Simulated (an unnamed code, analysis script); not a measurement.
# Stoner picture of BaCo2As2, part 2 of 2

Wanted: E(M), the field that holds each moment, and the spin susceptibility of BaCo2As2.

unnamed code; PBEsol, PAW set soft_1 (files made for PBE).

So far. Step 2 (Two spin channels first): The run ends ferromagnetic, with a net moment of 1.10 μB a cell. Only this order was typed. Step 3 (Denser mesh): The run ends ferromagnetic, with a net moment of 1.1 μB a cell, against 1.10 μB on the first mesh.

## (4) Without spin

Level of this step: unnamed-code DFT without spin polarisation; PBEsol, PAW set soft_1; PAW set soft_1 (unnamed code).

The state without spin is the zero of E(M).

input.yaml reads:

```yaml
crystal:
  lattice:
    - [-2.0009678431, 2.0009678431, 6.1956056272]
    - [2.0009678431, -2.0009678431, 6.1956056272]
    - [2.0009678431, 2.0009678431, -6.1956056272]
  atoms:
    - { symbol: Ba, position: [0.0, 0.0, 0.0] }
    - { symbol: Co, position: [0.75, 0.25, 0.5] }
    - { symbol: Co, position: [0.25, 0.75, 0.5] }
    - { symbol: As, position: [0.65708188, 0.65708188, 0.0] }
    - { symbol: As, position: [0.34291812, 0.34291812, 0.0] }
kpoints:
  mp_grid: { grid: [14, 14, 14] }
hamiltonian:
  xc: pbesol
  pseudopotentials: { kind: paw, paw: { folder: soft_1 }, xc_functional: pbe }
scf:
  occupations: { method: fermi_dirac, width: 0.05 }
  max_iter: 120
  convergence: { dr2_threshold: 1.0e-08 }
basis:
  ecutwfc: 420.0
```

The run is started by

```sh
dft run input.yaml --threads 1 --pin off --max-ram 2560MiB --backend cpu --events-out ev --progress --plain --runs-dir out
```

Numbers of over 12 decimals in the logs are rounded to 6 here.

Log:

```text
[...]
Crystal: 5 atoms, lattice volume = 99.226 Å³
Basis set: ecut = 420 eV, 1953 PW (Γ), FFT grids on a1+a3, a2+a3, a3
Bands: 42, of which v1, the nominal top of the filled ones, is band 37 counted from 1 (36 counted from 0)
Symmetry: 16 space group operations
[...]
k-points: 244 of 2744
[...]
SCF iter   1: F=—  HF=-25679.585415 eV  |F-HF|=—  |Δ(HF+E_count)|=         —  Δρ=9.99e-2  dr2=9.72e0  ethr=3.10e-3  ⟨swp⟩=8.2  Hψ=41637  notcnv=0
[...]
SCF iter  11: F=-25678.008350 eV  HF=-25678.008350 eV  |F-HF|=4.82e-9  |Δ(HF+E_count)|=   3.71e-9  Δρ=1.70e-6  dr2=6.23e-9  ethr=1.35e-11  ⟨swp⟩=3.0  Hψ=27425  notcnv=0
SCF 1 converged in 11 iterations: F = -25678.008350 eV  dr2 = 6.23e-9
[...]
SCF converged after 11 iterations
Free energy (F): -25678.008350 eV
[...]
Internal energy: -25677.954339 eV  (E = F + TS)
E sigma→0 (E₀):  -25677.981345 eV
Entropy (-TS):   -0.054011 eV (-10.802 meV/atom)
Fermi energy:    12.413695 eV
[...]
```

Wall time 2.5 min (1 thread of Intel Xeon at 2.50GHz (Skylake/Cascade Lake), shared host); peak memory 0.87 GiB.

The free collinear run lies 47.3 meV below it.

## (5) Without spin, levels printed

Changes to input.yaml since step 4:

```diff
@@ -22 +22,3 @@
   ecutwfc: 420.0
+output:
+  eigenvalues: true
```

Log:

```text
[...]
Crystal: 5 atoms, lattice volume = 99.226 Å³
Basis set: ecut = 420 eV, 1953 PW (Γ), FFT grids on a1+a3, a2+a3, a3
Bands: 45, of which v1, the nominal top of the filled ones, is band 37 counted from 1 (36 counted from 0)
Symmetry: 16 space group operations
[...]
k-points: 244 of 2744
[...]
--- Band table (eV; the first three rows and the last of 244) ---
  k-point 0: bands = [... 33 lower, 11.4393, 11.7020, 11.7020, 12.0760, 12.6597, 14.6507, 14.6507, 15.2418, ... 4 higher]
  k-point 1: bands = [... 33 lower, 11.3909, 11.5820, 11.6301, 12.1726, 12.7037, 14.0807, 14.7311, 15.0570, ... 4 higher]
  k-point 2: bands = [... 33 lower, 11.3184, 11.4011, 11.4484, 12.2773, 12.7784, 13.4637, 14.7043, 14.9823, ... 4 higher]
  k-point 243: bands = [... 33 lower, 11.8478, 11.8643, 11.8643, 12.0760, 12.2269, 13.1814, 14.4410, 14.4410, ... 4 higher]
[key lines of the parts left out:]
SCF converged after 11 iterations
Free energy (F): -25678.008350 eV
Fermi energy:    12.413695 eV
```

Run time: 2.6 min. Hardware: 1 thread; peak memory 0.91 GiB.

## (6) Total moment fixed at 0.333 μB

Two Fermi levels, one a spin, hold the total moment exactly, which reaches states that a free run would leave.

Changes to input.yaml since step 5:

```diff
@@ -7,6 +7,10 @@
     - { symbol: Ba, position: [0.0, 0.0, 0.0] }
-    - { symbol: Co, position: [0.75, 0.25, 0.5] }
-    - { symbol: Co, position: [0.25, 0.75, 0.5] }
+    - { symbol: Co, position: [0.75, 0.25, 0.5], spin: 0.1665 }
+    - { symbol: Co, position: [0.25, 0.75, 0.5], spin: 0.1665 }
     - { symbol: As, position: [0.65708188, 0.65708188, 0.0] }
     - { symbol: As, position: [0.34291812, 0.34291812, 0.0] }
+magnetization:
+  spin_polarized: true
+  initial_magnetization: 0.333
+  spin_locking: { lock_magnetization: hard }
 kpoints:
@@ -20,5 +24,4 @@
   convergence: { dr2_threshold: 1.0e-08 }
+  lower_state_search: "off"
 basis:
   ecutwfc: 420.0
-output:
-  eigenvalues: true
```

Log:

```text
[...]
Crystal: 5 atoms, lattice volume = 99.226 Å³
Basis set: ecut = 420 eV, 1953 PW (Γ), FFT grids on a1+a3, a2+a3, a3
Bands: 45, of which v1, the nominal top of the filled ones, is band 37 counted from 1 (36 counted from 0)
Symmetry: 16 space group operations
[...]
k-points: 244 of 2744
[...]
Starting moments: Σ|m| = 0.333 μB on 2 of 5 sites
[...]
SCF iter   1: F=—  HF=-25680.082470 eV  |F-HF|=—  |Δ(HF+E_count)|=         —  Δρ=6.39e-2 (↑6.15e-2 ↓6.39e-2)  dr2=1.55e1  dr2_m=2.53e-3  M=0.333 μB ∫|m|=0.334 μB  β_m=0.30  ethr=3.10e-3  ⟨swp⟩=10.4  Hψ=99360  notcnv=0  defer=54
[...]
SCF iter  15: F=-25678.019342 eV  HF=-25678.019342 eV  |F-HF|=1.09e-9  |Δ(HF+E_count)|=   6.08e-9  Δρ=9.81e-7 (↑9.81e-7 ↓4.64e-7)  dr2=1.06e-9  dr2_m=2.18e-10  M=0.333 μB ∫|m|=0.526 μB  ethr=9.19e-12  ⟨swp⟩=1.0  Hψ=63610  notcnv=0
SCF 1 converged in 15 iterations: F = -25678.019342 eV  dr2 = 1.06e-9
[...]
SCF converged after 15 iterations
Stability checked in part: among states of this total moment the steps that led to this state did not find it unstable. No probe was made; neither looks for a lower state of another moment (fixed_total_moment; see scf.lower_state_search)
Magnetization: 0.3330 μB (37.1665 up, 36.8335 down)
Absolute magnetization: 0.5258 μB (∫|ρ↑−ρ↓|, with the PAW one-centre terms)
[...]
Per-site moments (μB) at R_I (Å): [(-0.014270, 1.416765), (0.211270, 0.952287), (0.211270, 0.952287), (-0.00512688, 0.952287), (-0.00512688, 0.952287)]
Free energy (F): -25678.019342 eV
[...]
Internal energy: -25677.972706 eV  (E = F + TS)
E sigma→0 (E₀):  -25677.996024 eV
Entropy (-TS):   -0.046636 eV (-9.327 meV/atom)
Fermi energy:    12.412672 (↑ 12.355054, ↓ 12.470289) eV
[...]
```

Run time: 6.3 min. Hardware: 1 thread; peak memory 1.4 GiB.

The energy is -11.0 meV from the state without spin, and the largest site carries 0.211 μB.

## (7) Total moment fixed at 0.667 μB

input.yaml, the sections that differ from step 6:

```yaml
crystal:
  lattice:
    - [-2.0009678431, 2.0009678431, 6.1956056272]
    - [2.0009678431, -2.0009678431, 6.1956056272]
    - [2.0009678431, 2.0009678431, -6.1956056272]
  atoms:
    - { symbol: Ba, position: [0.0, 0.0, 0.0] }
    - { symbol: Co, position: [0.75, 0.25, 0.5], spin: 0.3335 }
    - { symbol: Co, position: [0.25, 0.75, 0.5], spin: 0.3335 }
    - { symbol: As, position: [0.65708188, 0.65708188, 0.0] }
    - { symbol: As, position: [0.34291812, 0.34291812, 0.0] }
magnetization:
  spin_polarized: true
  initial_magnetization: 0.667
  spin_locking: { lock_magnetization: hard }
# kpoints, hamiltonian, scf, basis: as in step 6
```

Log:

```text
[...]
Crystal: 5 atoms, lattice volume = 99.226 Å³
Basis set: ecut = 420 eV, 1953 PW (Γ), FFT grids on a1+a3, a2+a3, a3
Bands: 45, of which v1, the nominal top of the filled ones, is band 37 counted from 1 (36 counted from 0)
Symmetry: 16 space group operations
[...]
k-points: 244 of 2744
[...]
Starting moments: Σ|m| = 0.667 μB on 2 of 5 sites
[...]
Per-site moments (μB) at R_I (Å): [(-0.00959733, 1.416765), (0.371488, 0.952287), (0.371488, 0.952287), (-0.00531019, 0.952287), (-0.00531019, 0.952287)]
Free energy (F): -25678.040330 eV
[...]
Internal energy: -25678.004177 eV  (E = F + TS)
E sigma→0 (E₀):  -25678.022253 eV
Entropy (-TS):   -0.036153 eV (-7.231 meV/atom)
Fermi energy:    12.408692 (↑ 12.348880, ↓ 12.468504) eV
[...]
[key lines of the parts left out:]
SCF converged after 13 iterations
Magnetization: 0.6670 μB (37.3335 up, 36.6665 down)
```

Elapsed: 5.1 min, on 1 thread; peak memory 1.4 GiB.

The energy is -32.0 meV from the state without spin, and the largest site carries 0.371 μB.

## (8) Total moment fixed at 1.667 μB

input.yaml, the sections that differ from step 7:

```yaml
crystal:
  lattice:
    - [-2.0009678431, 2.0009678431, 6.1956056272]
    - [2.0009678431, -2.0009678431, 6.1956056272]
    - [2.0009678431, 2.0009678431, -6.1956056272]
  atoms:
    - { symbol: Ba, position: [0.0, 0.0, 0.0] }
    - { symbol: Co, position: [0.75, 0.25, 0.5], spin: 0.8335 }
    - { symbol: Co, position: [0.25, 0.75, 0.5], spin: 0.8335 }
    - { symbol: As, position: [0.65708188, 0.65708188, 0.0] }
    - { symbol: As, position: [0.34291812, 0.34291812, 0.0] }
magnetization:
  spin_polarized: true
  initial_magnetization: 1.667
  spin_locking: { lock_magnetization: hard }
# kpoints, hamiltonian, scf, basis: as in step 7
```

Log:

```text
[...]
Crystal: 5 atoms, lattice volume = 99.226 Å³
Basis set: ecut = 420 eV, 1953 PW (Γ), FFT grids on a1+a3, a2+a3, a3
Bands: 46, of which v1, the nominal top of the filled ones, is band 37 counted from 1 (36 counted from 0)
Symmetry: 16 space group operations
[...]
k-points: 244 of 2744
[...]
Starting moments: Σ|m| = 1.667 μB on 2 of 5 sites
[...]
Per-site moments (μB) at R_I (Å): [(0.044612, 1.416765), (0.719567, 0.952287), (0.719567, 0.952287), (0.011011, 0.952287), (0.011011, 0.952287)]
Free energy (F): -25678.014756 eV
[...]
Internal energy: -25677.989903 eV  (E = F + TS)
E sigma→0 (E₀):  -25678.002329 eV
Entropy (-TS):   -0.024853 eV (-4.971 meV/atom)
Fermi energy:    12.303555 (↑ 12.452631, ↓ 12.154479) eV
[...]
[key lines of the parts left out:]
SCF converged after 13 iterations
Magnetization: 1.6670 μB (37.8335 up, 36.1665 down)
```

It took 5.5 min on 1 thread; peak memory 1.4 GiB.

The energy is -6.41 meV from the state without spin, and the largest site carries 0.720 μB.

## (9) Total moment fixed at 3 μB

input.yaml, the sections that differ from step 8:

```yaml
crystal:
  lattice:
    - [-2.0009678431, 2.0009678431, 6.1956056272]
    - [2.0009678431, -2.0009678431, 6.1956056272]
    - [2.0009678431, 2.0009678431, -6.1956056272]
  atoms:
    - { symbol: Ba, position: [0.0, 0.0, 0.0] }
    - { symbol: Co, position: [0.75, 0.25, 0.5], spin: 1.5 }
    - { symbol: Co, position: [0.25, 0.75, 0.5], spin: 1.5 }
    - { symbol: As, position: [0.65708188, 0.65708188, 0.0] }
    - { symbol: As, position: [0.34291812, 0.34291812, 0.0] }
magnetization:
  spin_polarized: true
  initial_magnetization: 3.0
  spin_locking: { lock_magnetization: hard }
# kpoints, hamiltonian, scf, basis: as in step 8
```

Log:

```text
[...]
Crystal: 5 atoms, lattice volume = 99.226 Å³
Basis set: ecut = 420 eV, 1953 PW (Γ), FFT grids on a1+a3, a2+a3, a3
Bands: 47, of which v1, the nominal top of the filled ones, is band 37 counted from 1 (36 counted from 0)
Symmetry: 16 space group operations
[...]
k-points: 244 of 2744
[...]
Starting moments: Σ|m| = 3 μB on 2 of 5 sites
[...]
Per-site moments (μB) at R_I (Å): [(0.098368, 1.416765), (1.181114, 0.952287), (1.181114, 0.952287), (0.044819, 0.952287), (0.044819, 0.952287)]
Free energy (F): -25677.640534 eV
[...]
Internal energy: -25677.601806 eV  (E = F + TS)
E sigma→0 (E₀):  -25677.621170 eV
Entropy (-TS):   -0.038728 eV (-7.746 meV/atom)
Fermi energy:    12.192987 (↑ 12.585150, ↓ 11.800824) eV
[...]
[key lines of the parts left out:]
SCF converged after 14 iterations
Magnetization: 3.0000 μB (38.5000 up, 35.5000 down)
```

The job ended after 5.1 min (1 thread; peak memory 1.5 GiB).

The energy is 368 meV from the state without spin, and the largest site carries 1.18 μB.

The other 5 runs of this kind were made alike; their results stand in the table below.

## (10) No field, tight threshold

A field gives a second route to the same curve. A thousand tesla shift each spin by 58 meV, and the threshold is tightened so that small induced moments are resolved.

input.yaml, the sections that differ from step 9:

```yaml
crystal:
  lattice:
    - [-2.0009678431, 2.0009678431, 6.1956056272]
    - [2.0009678431, -2.0009678431, 6.1956056272]
    - [2.0009678431, 2.0009678431, -6.1956056272]
  atoms:
    - { symbol: Ba, position: [0.0, 0.0, 0.0] }
    - { symbol: Co, position: [0.75, 0.25, 0.5], spin: 0.53 }
    - { symbol: Co, position: [0.25, 0.75, 0.5], spin: 0.53 }
    - { symbol: As, position: [0.65708188, 0.65708188, 0.0] }
    - { symbol: As, position: [0.34291812, 0.34291812, 0.0] }
magnetization:
  spin_polarized: true
scf:
  occupations: { method: fermi_dirac, width: 0.05 }
  max_iter: 120
  convergence: { dr2_threshold: 1.0e-10 }
  lower_state_search: "off"
# kpoints, hamiltonian, basis: as in step 9
```

Log:

```text
[...]
Crystal: 5 atoms, lattice volume = 99.226 Å³
Basis set: ecut = 420 eV, 1953 PW (Γ), FFT grids on a1+a3, a2+a3, a3
Bands: 46, of which v1, the nominal top of the filled ones, is band 37 counted from 1 (36 counted from 0)
Symmetry: 16 space group operations
[...]
k-points: 244 of 2744
[...]
Starting moments: Σ|m| = 1.06 μB on 2 of 5 sites
[...]
Absolute magnetization: 1.1888 μB (∫|ρ↑−ρ↓|, with the PAW one-centre terms)
[...]
Per-site moments (μB) at R_I (Å): [(0.013815, 1.416765), (0.530353, 0.952287), (0.530353, 0.952287), (-0.000638009, 0.952287), (-0.000638009, 0.952287)]
Free energy (F): -25678.055606 eV
[...]
Internal energy: -25678.028797 eV  (E = F + TS)
E sigma→0 (E₀):  -25678.042202 eV
Entropy (-TS):   -0.026809 eV (-5.362 meV/atom)
Fermi energy:    12.385278 eV
[...]
[key lines of the parts left out:]
SCF converged after 19 iterations
Magnetization: 1.0997 μB (37.5498 up, 36.4502 down)
```

The job ended after 6.8 min (1 thread; peak memory 1.4 GiB).

The net moment is 1.1 μB a cell.

## (11) Field of 1500 T

Changes to input.yaml since step 10:

```diff
@@ -13,2 +13,3 @@
   spin_polarized: true
+  magnetic_field: 1500.0
 kpoints:
```

Log:

```text
[...]
Crystal: 5 atoms, lattice volume = 99.226 Å³
Basis set: ecut = 420 eV, 1953 PW (Γ), FFT grids on a1+a3, a2+a3, a3
Bands: 46, of which v1, the nominal top of the filled ones, is band 37 counted from 1 (36 counted from 0)
Symmetry: 16 space group operations
[...]
k-points: 244 of 2744
[...]
Starting moments: Σ|m| = 1.06 μB on 2 of 5 sites
[...]
Absolute magnetization: 1.5213 μB (∫|ρ↑−ρ↓|, with the PAW one-centre terms)
[...]
Per-site moments (μB) at R_I (Å): [(0.033737, 1.416765), (0.643139, 0.952287), (0.643139, 0.952287), (0.00591784, 0.952287), (0.00591784, 0.952287)]
Free energy (F): -25678.166680 eV
[...]
Internal energy: -25678.142880 eV  (E = F + TS)
E sigma→0 (E₀):  -25678.154780 eV
Entropy (-TS):   -0.023800 eV (-4.760 meV/atom)
Fermi energy:    12.340185 eV
[...]
[key lines of the parts left out:]
SCF converged after 19 iterations
Magnetization: 1.4411 μB (37.7205 up, 36.2795 down)
```

Run time: 6.9 min. Hardware: 1 thread; peak memory 1.4 GiB.

The net moment is 1.44 μB a cell.

The other 2 runs of this kind were made alike; their results stand in the table below.

## (12) E(M) and M(B)

Energy less the state without spin against total moment:

```csv
total moment (μB/cell),energy less the state without spin (meV/cell)
0.00,0
0.33,-11.0
0.67,-32.0
1.00,-46.3
1.33,-40.9
1.67,-6.41
2.00,56.2
2.33,141
2.67,246
3.00,368
```

The field that holds a moment is half the difference of the two Fermi levels over μB.

The field that holds the moment by total moment:

| total moment (μB/cell) | field that holds the moment (T) |
| --- | --- |
| 0.33 | -995 |
| 0.67 | -1033 |
| 1.00 | -335 |
| 1.33 | 977 |
| 1.67 | 2575 |
| 2.00 | 3871 |
| 2.33 | 4915 |
| 2.67 | 5886 |
| 3.00 | 6775 |

Site moments:

```
total (μB)  Ba no. 1 (μB)  Co no. 2 (μB)  Co no. 3 (μB)  As no. 4 (μB)  As no. 5 (μB)
     0.333        -0.0143         0.2113         0.2113        -0.0051        -0.0051
     0.667        -0.0096         0.3715         0.3715        -0.0053        -0.0053
         1         0.0075         0.4968         0.4968        -0.0021        -0.0021
     1.333         0.0279         0.6074         0.6074         0.0036         0.0036
     1.667         0.0446         0.7196         0.7196          0.011          0.011
         2         0.0582         0.8361         0.8361         0.0186         0.0186
     2.333         0.0712         0.9533         0.9533         0.0263         0.0263
     2.667         0.0849          1.068          1.068         0.0349         0.0349
         3         0.0984          1.181          1.181         0.0448         0.0448
```

The total moment by field:

| field (T) | total moment (μB/cell) |
| --- | --- |
| 0 | 1.10 |
| 300 | 1.18 |
| 600 | 1.25 |
| 1500 | 1.44 |

Three Landau terms miss the curve as a whole or at its small-moment end, and no Stoner analysis is made here.

## (13) Outcome

| Quantity | Value |
| --- | --- |
| state of the free run | ferromagnetic |
| net moment of the free run | 1.1 μB |
| energy of the free run from the state without spin | -47.3 meV a cell |
| lowest of the fixed moments tried | M = 1 μB, -46.3 meV |
| dM/dB between 0 and 300 T | 0.262 μB a cell per 1000 T |

At this level the system is magnetic: the free run keeps 0.530 μB on the largest site. No other order was typed. Semilocal functionals tend to overstate moments this weak, since they lack spin fluctuations. Among the fixed moments, E(M) falls 46.3 meV below the state without spin and is lowest near 1 μB on this grid. The field acts on spins alone. The 13 fixed-moment and field runs took 74 min of wall time, added up. Energies are free energies at a smearing of 0.05 eV, and with partly filled levels differences shift, at times strongly, as the smearing goes to zero. In doubt: the program's search for lower states was switched off, so a lower magnetic state than those reached may exist.

[Logs and program files are shortened in this print: banners, set-up blocks, solver, clock and traceback lines can be left out without a mark of their own.]

[Logs are printed without paths, hosts, clocks, repeated set-up lines and the standing remarks that a program may print on its own settings, such as how far it seeks lower states.]

[Hosts, paths, dates, database ids (printed as entryN), source tags and the programs' standing remarks are cut or masked in the printed files.]
